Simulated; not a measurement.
# Stack of 1T-NbSTe under 2H-ZrBr2, upper layer turned by 180° in a perpendicular field, part 2 of 3

Wanted: the out-of-plane response of the stack of 1T-NbSTe under 2H-ZrBr2, upper layer turned by 180°. A positive field points along +c.

Plane-wave DFT, r2SCAN-D4, built-in PAW.

So far. Step 2 (Relaxing the slab): The lattice constant a goes from 3.761 to 3.542 Å.

## (3) Single point, field 0

A sawtooth potential applies the field, turning back in the middle of the vacuum. With the dipole correction the typed value is the field outside the slab. The induced dipole is small, so the SCF threshold is tight.

The cell differs from the one that the last finished run ended in (c 51.215 → 28.152 Å).

input.yaml reads:

```yaml
crystal:
  lattice:
    - [3.541914018, 0.0, 0.0]
    - [-1.770957009, 3.0673875176, 0.0]
    - [0.0, 0.0, 28.1523854705]
  atoms:
    - { symbol: Te, position: [0.6666666667, 0.3333333333, 0.3196887173], spin: -0.02 }
    - { symbol: Nb, position: [0.0, 0.0, 0.3882722129], spin: 0.25 }
    - { symbol: S, position: [0.3333333333, 0.6666666667, 0.4379051339], spin: 0.02 }
    - { symbol: Br, position: [0.0, 0.0, 0.5506597102] }
    - { symbol: Zr, position: [0.3333333333, 0.6666666667, 0.6152302921] }
    - { symbol: Br, position: [0.0, 0.0, 0.6803112827] }
magnetization:
  spin_polarized: true
kpoints:
  mp_grid: { grid: [12, 12, 1] }
  band_path:
    path: [[0, 0, 0], [0.5, 0, 0], [0.33333333, 0.33333333, 0], [0, 0, 0]]
    npoints: 16
hamiltonian:
  xc: r2scan
  dispersion: d4
scf:
  occupations: { method: fermi_dirac, width: 0.05 }
  convergence: { dr2_threshold: 1.0e-10 }
efield:
  axis: 3
  dipole_correction: true
  ramp_position: 0.97
  ramp_width: 0.06
  amplitude: 0
output:
  dos: { projected: true, e_range: [-6, 5] }
  bader: true
  write_potential: true
  write_density: true
  volumetric_format: npy
  elf: true
```

Started as:

```
$ dft run input.yaml --threads 4 --pin off --max-ram 12288MiB --backend cpu --events-out ev --progress --plain --runs-dir out
```

Numbers of over 12 decimals in the logs are rounded to 6 here.

The log of the run:

```text
[...]
Crystal: 6 atoms, lattice volume = 305.859 Å³
Basis set: ecut = 500 eV, 7819 PW (Γ), exchange–correlation on 108×108×864 points (64 copies of the dense FFT grid, shifted against one another)
Bands: 37, of which v1, the nominal top of the filled ones, is band 31 counted from 1 (30 counted from 0)
Symmetry: 6 space group operations
k-points: 19 of 144 (time reversal used)
[...]
Starting moments: Σ|m| = 0.29 μB on 3 of 6 sites
[...]
SCF iter   1: F=—  HF=-22250.968387 eV  |F-HF|=—  |Δ(HF+E_count)|=         —  Δρ=1.39e-2 (↑1.39e-2 ↓1.33e-2)  dr2=4.13e0  dr2_τ=3.31e-2  dr2_m=1.31e-3  M=0.188 μB ∫|m|=0.214 μB  β_m=1.00  ethr=3.10e-3  p=-0.000 e·Å  D=-1.82e-9 V/Å  ΔV_dip=0.00 eV  dr2_dipole=3.43e-2  V_vac-E_F(+/−)=5.25/5.25 eV  ⟨swp⟩=9.6  Hψ=6860  notcnv=0
[...]
efield: sawtooth ramp at fractional position 0.9700 (set: `efield.ramp_position`, or a place that a band, a saddle search or an elastic batch's reference lends), width 0.0600; the density the first Hamiltonian is built on has a dipole p = -0.000 e·Å; the dipole correction subtracts the counter field D = -1.82e-9 V/Å, which shifts the + side's vacuum level by +0.00 eV against the − side's; the planar-averaged density in the ramp window peaks in size at 2.5e-7 e/Å³
[...]
SCF iter   2: F=—  HF=-22251.700473 eV  |F-HF|=—  |Δ(HF+E_count)|=   7.32e-1  Δρ=8.36e-3 (↑8.18e-3 ↓8.36e-3)  dr2=1.16e0  dr2_τ=1.06e-2  dr2_m=1.79e-4  M=0.214 μB ∫|m|=0.238 μB  β_m=1.00  ethr=3.10e-3  p=0.050 e·Å  D=2.95e-2 V/Å  ΔV_dip=-0.83 eV  dr2_dipole=6.29e-3  V_vac-E_F(+/−)=4.09/4.92 eV  ⟨swp⟩=3.0  Hψ=2552  notcnv=0  defer=28  κ⁻¹=1.0e0(r=1)
[...]
SCF iter  24: F=-22252.516808 eV  HF=-22252.516808 eV  |F-HF|=4.47e-10  |Δ(HF+E_count)|=  4.98e-10  Δρ=1.12e-7 (↑1.12e-7 ↓1.07e-7)  dr2=3.35e-11  dr2_τ=2.89e-12  dr2_m=2.22e-11  M=0.404 μB ∫|m|=0.476 μB  ethr=1.00e-12  p=0.030 e·Å  D=1.79e-2 V/Å  ΔV_dip=-0.50 eV  dr2_dipole=1.19e-12  V_vac-E_F(+/−)=3.98/4.48 eV  ⟨swp⟩=7.8  Hψ=5319  notcnv=0
SCF 1 converged in 24 iterations: F = -22252.516808 eV  dr2 = 3.35e-11
[...]
this state was not tested for a lower state beside it, because the mixer in use, unlike msr1, does not test its closes by its own steps (another_mixer; see scf.mixing.algorithm and scf.lower_state_search)
NSCF: frozen V_eff on 49 k-points
efield: sawtooth ramp at fractional position 0.9700 (kept from the solve that this one continues, or follows in the run), width 0.0600; the density the first Hamiltonian is built on has a dipole p = 0.030 e·Å; the dipole correction subtracts the counter field D = 1.79e-2 V/Å, which shifts the + side's vacuum level by -0.50 eV against the − side's; the planar-averaged density in the ramp window peaks in size at 3.3e-7 e/Å³
SCF converged after 24 iterations
Magnetization: 0.4035 μB (30.7018 up, 30.2982 down)
Absolute magnetization: 0.4770 μB (∫|ρ↑−ρ↓|, with the PAW one-centre terms)
[...]
Per-site moments (μB) at R_I (Å): [(-0.020705, 1.160120), (0.250999, 1.021646), (0.015105, 1.021646), (-4.285012207700228e-5, 1.128636), (-4.187182429913687e-5, 1.128636), (1.8037164213774465e-5, 1.132583)]
Free energy (F): -22252.516808 eV
[...]
Internal energy: -22252.496022 eV  (E = F + TS)
E sigma→0 (E₀):  -22252.506415 eV
Entropy (-TS):   -0.020786 eV (-3.464 meV/atom)
Fermi energy:    2.450455 eV
Dipole field:    D = 0.017856 V/Å  (p = 0.030182 e·Å, saw-weighted, corrected)
Work function:   Φ+ = 3.9752 eV   Φ− = 4.4779 eV
Levels:          The Fermi level and band energies are counted from a zero that moves with the ramp; work functions are not
[...]
--- Band table (eV; the first three rows and the last of 38) ---
  k-point 0 ↑: bands = [... 27 lower, 2.0546, 2.1741, 2.1741, 2.8515, 3.0170, 3.0170, 3.8920, 3.8920, ... 2 higher]
  k-point 1 ↑: bands = [... 27 lower, 1.6397, 1.8927, 2.0543, 2.5146, 3.2956, 3.3959, 3.8370, 3.9468, ... 2 higher]
  k-point 2 ↑: bands = [... 27 lower, 0.5788, 1.5069, 1.9756, 2.2720, 3.4938, 3.6482, 3.8343, 4.1351, ... 2 higher]
  k-point 18 ↓: bands = [... 27 lower, -0.9702, -0.5996, 2.5755, 3.6387, 3.7314, 3.8386, 4.5971, 4.9071, ... 2 higher]
--- Bader charges: 6 sites ---
  site symbol  charge [e]  shift [e]    m [muB]
     0     Te     -0.5756     0.0003    -0.0019
     1     Nb      1.5251     0.0012     0.3489
     2      S     -0.9964     0.0009     0.0556
     3     Br     -0.6560     0.0004     0.0009
     4     Zr      1.3842     0.0007     0.0000
     5     Br     -0.6813     0.0004     0.0000
  estimated error of the sums over rays = 7.1e-4 e
```

It took 1.7 min on 4 threads of Arm Neoverse V1, shared host; peak memory 1.6 GiB; 6.7 min of CPU time.

Numbers from this step:

| Quantity | Value |
| --- | --- |
| energy at zero smearing | -22252.5064 eV |
| work function, upper face | 3.975 eV |
| work function, lower face | 4.478 eV |
| dipole along the normal | 0.03018 e·Å |
| step between the vacuum levels | -0.5027 eV |

Running mean over a fixed 2.7 Å (it still follows the layers) of the planar mean; the ramp of the sawtooth is left out. Table of electron's electrostatic potential energy less the Fermi level by z:

z (Å), electron's electrostatic potential energy less the Fermi level (eV) and a bar from the least value:
```
        4        4.5 ##############################
        5        4.5 ##############################
        6        4.4 ##############################
        7        3.1 ###########################
        8        0.9 #######################
        9       -2.3 ################
       10       -7.1 ######
       11       -9.3 ##
       12       -7.4 #####
       13       -1.1 ###################
       14        0.1 #####################
       15       -3.5 ##############
       16       -8.5 ###
       17       -9.2 ##
       18      -10.1 
       19       -6.4 ########
       20       -2.5 ################
       21        2.7 ##########################
       22        3.9 #############################
       23        4.0 #############################
       24        4.0 #############################
       25        4.0 #############################
```

The density of states has structure finer than the step of the table below, so its rows give means over 0.25 eV, whole bins alone (the curve runs from -6 to 1.91 eV). Peaks (eV: height): total -5.670: 9.90, -4.920: 10.3, -4.700: 11.0, -4.540: 10.5, -3.930: 14.6, -3.790: 9.62, -3.680: 11.5; up -5.670: 5.13, -4.950: 5.10, -4.700: 5.69, -3.930: 10.5, -3.790: 7.59, 0.970: 4.37, 1.390: 4.70; down -4.920: 6.26, -4.650: 5.85, -4.540: 6.99, -3.990: 5.61, -3.850: 6.77, -3.680: 6.59, -3.600: 6.69.

The density of states by energy, zero at the Fermi level; means over each step; values in states/eV a cell:

| energy (eV) | total | up | down |
| --- | --- | --- | --- |
| -5.75 | 6.05 | 3.03 | 3.02 |
| -5.50 | 4.71 | 2.60 | 2.11 |
| -5.25 | 4.95 | 2.24 | 2.71 |
| -5.00 | 6.23 | 3.15 | 3.08 |
| -4.75 | 8.30 | 4.01 | 4.29 |
| -4.50 | 6.88 | 3.34 | 3.54 |
| -4.25 | 5.55 | 2.75 | 2.80 |
| -4.00 | 9.19 | 5.08 | 4.11 |
| -3.75 | 8.98 | 4.45 | 4.54 |
| -3.50 | 2.97 | 1.01 | 1.96 |
| -3.25 | 0.954 | 0.451 | 0.503 |
| -3.00 | 1.15 | 0.612 | 0.542 |
| -2.75 | 3.30 | 1.71 | 1.58 |
| -2.50 | 3.22 | 1.56 | 1.66 |
| -2.25 | 2.22 | 1.09 | 1.12 |
| -2.00 | 1.51 | 0.745 | 0.761 |
| -1.75 | 1.30 | 0.664 | 0.633 |
| -1.50 | 1.31 | 0.663 | 0.646 |
| -1.25 | 1.30 | 0.641 | 0.662 |
| -1.00 | 1.33 | 0.703 | 0.625 |
| -0.75 | 3.54 | 1.86 | 1.68 |
| -0.50 | 4.34 | 2.42 | 1.92 |
| -0.25 | 2.78 | 1.60 | 1.18 |
| 0.00 | 2.34 | 1.21 | 1.13 |
| 0.25 | 1.72 | 0.393 | 1.32 |
| 0.50 | 0.823 | 0.148 | 0.675 |
| 0.75 | 0.847 | 0.582 | 0.265 |
| 1.00 | 3.09 | 2.50 | 0.593 |
| 1.25 | 4.39 | 1.84 | 2.55 |
| 1.50 | 5.44 | 3.00 | 2.44 |
| 1.75 | 5.09 | 2.53 | 2.56 |

Projected DOS per atom over height of the atomic layer and energy from the Fermi level. Layers: Te Nb S Br Zr Br from below.

Ten even steps from '_' (0.00 states/eV) to '@' (2.81 states/eV), each cell a mean:
```
..%%____++__
::%%____==__
::**..______
__..________
__==________
__++..__..__
__--____##__
__..____##__
....________
::..________
::..________
==..::______
##..--______
::....______
..__..______
::**@@--__..
::==**##..**
::::::##..**
==--==##..##
::::----..==
..::----..++
......**::**
```
Columns: height of the atomic layer (Å) from 9 to 19.2 (not evenly spaced); rows upwards: energy from the Fermi level (eV) from -5.96 to 1.87.

Projected DOS per atom, spin up over height of the atomic layer and energy from the Fermi level. Layers: Te Nb S Br Zr Br from below.

Ten even steps from '_' (0.00 states/eV) to '@' (1.28 states/eV), each cell a mean:
```
..@@____++__
::@@..__++__
==@@..______
____________
__..________
..**..__..__
__==..__%%__
__::____%%__
..::________
::::________
::..________
==..::______
%%::--______
--....______
......______
::**@@==__::
--++##%%..##
::::::##..##
==--==%%::##
::::====..++
::::----..++
......**::**
```
Columns: height of the atomic layer (Å) from 9 to 19.2 (not evenly spaced); rows upwards: energy from the Fermi level (eV) from -5.96 to 1.87.

Projected DOS per atom, spin down over height of the atomic layer and energy from the Fermi level. Layers: Te Nb S Br Zr Br from below.

Ten even steps from '0' (0.00 states/eV) to '9' (1.54 states/eV), each cell a mean:
```
180040
260040
130000
010000
151000
030010
020060
000070
110000
210000
210000
412000
613000
201000
101000
269301
235616
112616
434616
113314
112314
111515
```
Columns: height of the atomic layer (Å) from 9 to 19.2 (not evenly spaced); rows upwards: energy from the Fermi level (eV) from -5.96 to 1.87.

Deep bands are left out, so band numbers here count from the lowest band kept and differ from the log's. Electronic bands along the path, in eV, zero at the Fermi level; # counts the bands kept:

| point | up #11 | up #12 | up #13 | up #14 | down #11 | down #12 | down #13 | down #14 |
| --- | --- | --- | --- | --- | --- | --- | --- | --- |
| Γ | -0.40 | -0.28 | -0.28 | 0.40 | -0.37 | 0.15 | 0.15 | 0.55 |
| halfway | -2.15 | -1.17 | -0.70 | -0.50 | -2.11 | -1.02 | -0.68 | -0.14 |
| M | -2.70 | -1.17 | -1.05 | -0.86 | -2.67 | -1.15 | -0.96 | -0.60 |
| halfway | -2.89 | -2.70 | -0.45 | -0.02 | -2.83 | -2.65 | -0.44 | 0.29 |
| K | -3.45 | -3.10 | 0.12 | 0.88 | -3.42 | -3.05 | 0.13 | 1.19 |
| halfway | -2.37 | -1.90 | -0.60 | -0.11 | -2.29 | -1.82 | -0.60 | 0.26 |
| Γ | -0.40 | -0.28 | -0.28 | 0.40 | -0.37 | 0.15 | 0.15 | 0.55 |

Spin density in the ca plane at fractional y = 1.000, with atoms of Nb and Br within 0.2 Å of it.

Ten even steps from '0' (-0.46 × 1e-2 e/Å³) to '9' (9.00 × 1e-2 e/Å³), each cell a mean:
```
00000000000000000000014766663110000000000000
00000000000000000000012357532100000000000000
00000000000000000000001123211000000000000000
00000000000000000000000011100000000000000000
00000000000000000000000011100000000000000000
00000000000000000000000112110000000000000000
00000000000000000000001235321100000000000000
00000000000000000000013567543100000000000000
00000000000000000000025976684210000000000000
```
Columns run along c (16.0 Å, from fractional 0.07 to 0.64 of the cell), rows up along a (3.5 Å). Atoms in or near the plane, at fractional coordinates: Nb at (0.39, 0.00), Br at (0.55, 0.00).

Electrostatic potential energy in the ca plane at fractional y = 1.000, with atoms of Nb and Br within 0.2 Å of it. With pseudopotentials it is smooth inside the atoms' cores, unlike the true potential.

Values in eV, 5 rows by 16 columns, each cell a mean:
```
  7   7   5   3 -26 -52  -2   6   3 -46 -27   2 -10 -56  -6   6
  7   6   2  -2  -2  -6   2   6   6   0   0  -3   0  -2   5   6
  7   6   0  -8   2   2   0   5   7   5   1  -8  -1   4   6   6
  7   6   3   0  -6 -16   1   6   6  -8  -4  -1  -1 -12   3   6
  7   7   6   4 -33 -62  -4   7   3 -57 -35   2 -14 -67 -10   6
```
Columns run along c (16.0 Å, from fractional 0.21 to 0.78 of the cell; values clipped at the 3rd and 97th percentile), rows up along a (3.5 Å). Atoms in or near the plane, at fractional coordinates: Nb at (0.39, 0.00), Br at (0.55, 0.00), Br at (0.68, 0.00).

Valence density in the ca plane at fractional y = 1.000, with atoms of Nb and Br within 0.2 Å of it. It is the smooth field of the valence electrons, not physical close to the nuclei.

Values in e/Å³, 5 rows by 16 columns, each cell a mean:
```
0.0 0.0 0.0 0.0 0.0 0.2 0.9 3.6 0.6 0.1 0.1 0.8 0.9 0.2 0.4 0.9
0.0 0.0 0.0 0.0 0.1 0.3 0.3 0.4 0.3 0.2 0.0 0.3 0.4 0.2 0.2 0.4
0.0 0.0 0.0 0.0 0.2 0.5 0.3 0.2 0.4 0.2 0.0 0.1 0.1 0.3 0.2 0.1
0.0 0.0 0.0 0.0 0.1 0.3 0.4 0.9 0.3 0.1 0.1 0.4 0.5 0.2 0.3 0.6
0.0 0.0 0.0 0.0 0.0 0.1 1.1 4.4 0.8 0.1 0.1 0.8 0.8 0.2 0.4 0.8
```
Columns run along c (16.0 Å, from fractional 0.13 to 0.70 of the cell), rows up along a (3.5 Å). Atoms in or near the plane, at fractional coordinates: Nb at (0.39, 0.00), Br at (0.55, 0.00), Br at (0.68, 0.00).

The work function of the upper face is 3.98 eV.

## (4) Atoms held, field 0.05 V/Å

Changes to input.yaml since step 3:

```diff
@@ -30,6 +30,4 @@
   ramp_width: 0.06
-  amplitude: 0
+  amplitude: 0.05
 output:
-  dos: { projected: true, e_range: [-6, 5] }
-  bader: true
   write_potential: true
@@ -37,2 +35 @@
   volumetric_format: npy
-  elf: true
```

The log of the run:

```text
[...]
Crystal: 6 atoms, lattice volume = 305.859 Å³
Basis set: ecut = 500 eV, 7819 PW (Γ), exchange–correlation on 108×108×864 points (64 copies of the dense FFT grid, shifted against one another)
Bands: 37, of which v1, the nominal top of the filled ones, is band 31 counted from 1 (30 counted from 0)
Symmetry: 6 space group operations
[...]
k-point 0 ↑: bands = [... 27 lower, 2.0527, 2.1629, 2.1629, 2.8406, 3.0054, 3.0054, 3.8888, 3.8888, ... 2 higher]
  k-point 1 ↑: bands = [... 27 lower, 1.6283, 1.8813, 2.0522, 2.5036, 3.2840, 3.3843, 3.8344, 3.9435, ... 2 higher]
  k-point 2 ↑: bands = [... 27 lower, 0.5652, 1.4953, 1.9730, 2.2609, 3.4830, 3.6365, 3.8313, 4.1316, ... 2 higher]
  k-point 18 ↓: bands = [... 27 lower, -0.9809, -0.6147, 2.5717, 3.6272, 3.7211, 3.8300, 4.5938, 4.9058, ... 2 higher]
[key lines of the parts left out:]
SCF converged after 22 iterations
Magnetization: 0.4067 μB (30.7034 up, 30.2966 down)
Free energy (F): -22252.519231 eV
Fermi energy:    2.440705 eV
Dipole field:    D = 0.039489 V/Å  (p = 0.066748 e·Å, saw-weighted, corrected)
```

Elapsed: 89 s, on 4 threads; peak memory 1.6 GiB; 5.9 min of CPU time.

The dipole is 0.0667 e·Å, 0.0366 e·Å from its value without field.

## (5) Single point, field -0.05 V/Å

Changes to input.yaml since step 4:

```diff
@@ -30,3 +30,3 @@
   ramp_width: 0.06
-  amplitude: 0.05
+  amplitude: -0.05
 output:
```

The log of the run:

```text
[...]
Crystal: 6 atoms, lattice volume = 305.859 Å³
Basis set: ecut = 500 eV, 7819 PW (Γ), exchange–correlation on 108×108×864 points (64 copies of the dense FFT grid, shifted against one another)
Bands: 37, of which v1, the nominal top of the filled ones, is band 31 counted from 1 (30 counted from 0)
Symmetry: 6 space group operations
[...]
k-point 0 ↑: bands = [... 27 lower, 2.0561, 2.1852, 2.1852, 2.8625, 3.0285, 3.0285, 3.8949, 3.8949, ... 2 higher]
  k-point 1 ↑: bands = [... 27 lower, 1.6513, 1.9040, 2.0561, 2.5255, 3.3071, 3.4074, 3.8392, 3.9497, ... 2 higher]
  k-point 2 ↑: bands = [... 27 lower, 0.5926, 1.5185, 1.9779, 2.2831, 3.5044, 3.6599, 3.8371, 4.1383, ... 2 higher]
  k-point 18 ↓: bands = [... 27 lower, -0.9595, -0.5844, 2.5790, 3.6502, 3.7417, 3.8472, 4.6001, 4.9080, ... 2 higher]
[key lines of the parts left out:]
SCF converged after 21 iterations
Magnetization: 0.4003 μB (30.7002 up, 30.2998 down)
Free energy (F): -22252.516213 eV
Fermi energy:    2.460249 eV
Dipole field:    D = -0.003770 V/Å  (p = -0.006372 e·Å, saw-weighted, corrected)
```

It took 87 s on 4 threads; peak memory 1.6 GiB.

The dipole is -0.00637 e·Å, -0.0366 e·Å from its value without field.

## (6) Single point, field 0.1 V/Å

Changes to input.yaml since step 5:

```diff
@@ -28,5 +28,5 @@
   dipole_correction: true
-  ramp_position: 0.97
-  ramp_width: 0.06
-  amplitude: -0.05
+  ramp_position: 0.9609
+  ramp_width: 0.0718
+  amplitude: 0.1
 output:
```

The log of the run:

```text
[...]
Crystal: 6 atoms, lattice volume = 305.859 Å³
Basis set: ecut = 500 eV, 7819 PW (Γ), exchange–correlation on 108×108×864 points (64 copies of the dense FFT grid, shifted against one another)
Bands: 37, of which v1, the nominal top of the filled ones, is band 31 counted from 1 (30 counted from 0)
Symmetry: 6 space group operations
[...]
k-point 0 ↑: bands = [... 27 lower, 2.0539, 2.1554, 2.1554, 2.8331, 2.9973, 2.9973, 3.8888, 3.8888, ... 2 higher]
  k-point 1 ↑: bands = [... 27 lower, 1.6203, 1.8736, 2.0532, 2.4963, 3.2760, 3.3762, 3.8349, 3.9434, ... 2 higher]
  k-point 2 ↑: bands = [... 27 lower, 0.5550, 1.4873, 1.9735, 2.2535, 3.4755, 3.6283, 3.8316, 4.1313, ... 2 higher]
  k-point 18 ↓: bands = [... 27 lower, -0.9881, -0.6264, 2.5711, 3.6191, 3.7142, 3.8248, 4.5936, 4.9076, ... 2 higher]
[key lines of the parts left out:]
SCF converged after 22 iterations
Magnetization: 0.4097 μB (30.7048 up, 30.2952 down)
Free energy (F): -22252.523483 eV
Fermi energy:    2.434476 eV
Dipole field:    D = 0.061145 V/Å  (p = 0.103352 e·Å, saw-weighted, corrected)
```

The job ended after 90 s (4 threads; peak memory 1.6 GiB; 5.9 min of CPU time).

The dipole is 0.103 e·Å, 0.0732 e·Å from its value without field.

## (7) Atoms held, field 0.2 V/Å

Changes to input.yaml since step 6:

```diff
@@ -30,3 +30,3 @@
   ramp_width: 0.0718
-  amplitude: 0.1
+  amplitude: 0.2
 output:
```

The log of the run:

```text
[...]
Crystal: 6 atoms, lattice volume = 305.859 Å³
Basis set: ecut = 500 eV, 7819 PW (Γ), exchange–correlation on 108×108×864 points (64 copies of the dense FFT grid, shifted against one another)
Bands: 37, of which v1, the nominal top of the filled ones, is band 31 counted from 1 (30 counted from 0)
Symmetry: 6 space group operations
[...]
k-point 0 ↑: bands = [... 27 lower, 2.0535, 2.1385, 2.1385, 2.8163, 2.9791, 2.9791, 3.8859, 3.8859, ... 2 higher]
  k-point 1 ↑: bands = [... 27 lower, 1.6025, 1.8563, 2.0523, 2.4796, 3.2579, 3.3579, 3.8332, 3.9403, ... 2 higher]
  k-point 2 ↑: bands = [... 27 lower, 0.5328, 1.4693, 1.9716, 2.2366, 3.4580, 3.6101, 3.8295, 4.1277, ... 2 higher]
  k-point 18 ↓: bands = [... 27 lower, -1.0015, -0.6518, 2.5669, 3.6006, 3.6981, 3.8120, 4.5905, 4.9084, ... 2 higher]
[key lines of the parts left out:]
SCF converged after 23 iterations
Magnetization: 0.4152 μB (30.7076 up, 30.2924 down)
Free energy (F): -22252.537481 eV
Fermi energy:    2.420094 eV
Dipole field:    D = 0.104491 V/Å  (p = 0.176619 e·Å, saw-weighted, corrected)
```

Wall time 94 s (4 threads); peak memory 1.6 GiB.

The dipole is 0.177 e·Å, 0.146 e·Å from its value without field.

[end of part 2 of 3]

[Logs are printed without paths, hosts, clocks, repeated set-up lines and the standing remarks that a program may print on its own settings, such as how far it seeks lower states.]

[Hosts, paths, dates, database ids (printed as entryN), source tags and the programs' standing remarks are cut or masked in the printed files.]

[Maps of the electrostatic potential energy from the program leave out the sawtooth potential of an applied field or a dipole correction, so their vacuum need not be flat; planar profiles and work functions include it.]

[The density of states shown here was stored with 400 of the rows of the run's finer table, so its peaks can read low, often by over a quarter, or be missed, and its means over a window can be off by a tenth or more.]
